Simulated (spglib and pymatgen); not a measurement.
**Mg6VH16 structure problem**

```yaml
crystal:
  lattice:
    - [0.00000, 4.69679, 4.69679]
    - [4.69679, 0.00000, 4.69679]
    - [4.69679, 4.69679, 0.00000]
  atoms:
    - { symbol: Mg, position: [0.00000, 0.00000, 0.50000] }
    - { symbol: Mg, position: [0.50000, 0.50000, 0.00000] }
    - { symbol: Mg, position: [0.50000, 0.00000, 0.00000] }
    - { symbol: Mg, position: [0.00000, 0.50000, 0.50000] }
    - { symbol: Mg, position: [0.00000, 0.50000, 0.00000] }
    - { symbol: Mg, position: [0.50000, 0.00000, 0.50000] }
    - { symbol: V, position: [0.00000, 0.00000, 0.00000] }
    - { symbol: H, position: [0.89064, 0.89064, 0.32808] }
    - { symbol: H, position: [0.10936, 0.10936, 0.67192] }
    - { symbol: H, position: [0.10936, 0.67192, 0.10936] }
    - { symbol: H, position: [0.89064, 0.32808, 0.89064] }
    - { symbol: H, position: [0.89064, 0.89064, 0.89064] }
    - { symbol: H, position: [0.10936, 0.10936, 0.10936] }
    - { symbol: H, position: [0.67192, 0.10936, 0.10936] }
    - { symbol: H, position: [0.32808, 0.89064, 0.89064] }
    - { symbol: H, position: [0.64409, 0.64409, 0.06773] }
    - { symbol: H, position: [0.35591, 0.35591, 0.93227] }
    - { symbol: H, position: [0.35591, 0.93227, 0.35591] }
    - { symbol: H, position: [0.64409, 0.06773, 0.64409] }
    - { symbol: H, position: [0.64409, 0.64409, 0.64409] }
    - { symbol: H, position: [0.35591, 0.35591, 0.35591] }
    - { symbol: H, position: [0.93227, 0.35591, 0.35591] }
    - { symbol: H, position: [0.06773, 0.64409, 0.64409] }
```

Task: Compute the reciprocal basis b1, b2, b3 (a_i·b_j = 2π δ_ij).

Result: rows in 1/Å:
```
-0.6689   0.6689   0.6689
 0.6689  -0.6689   0.6689
 0.6689   0.6689  -0.6689
```

Zone volume 1.197 Å⁻³.

Task: Reduce the Γ-centred 6×6×6 Monkhorst–Pack mesh by symmetry and time reversal: how many points are left?

Result: 16 of 216.

Task: Which high-symmetry points and path would a band plot use?

Result: One answer among several that fit: the path of Hinuma et al. (seekpath, lattice type cF2): Γ–X, X–U, K–Γ, Γ–L, L–W, W–X.

| point | k1 | k2 | k3 |
|---|---|---|---|
| Γ | 0.0000 | 0.0000 | 0.0000 |
| X | 0.5000 | 0.0000 | 0.5000 |
| U | 0.6250 | 0.2500 | 0.6250 |
| K | 0.3750 | 0.3750 | 0.7500 |
| L | 0.5000 | 0.5000 | 0.5000 |
| W | 0.5000 | 0.2500 | 0.7500 |

Coordinates from mp-1191096 of the Materials Project (computed, not measured). By spglib and pymatgen, symprec 0.01 Å.
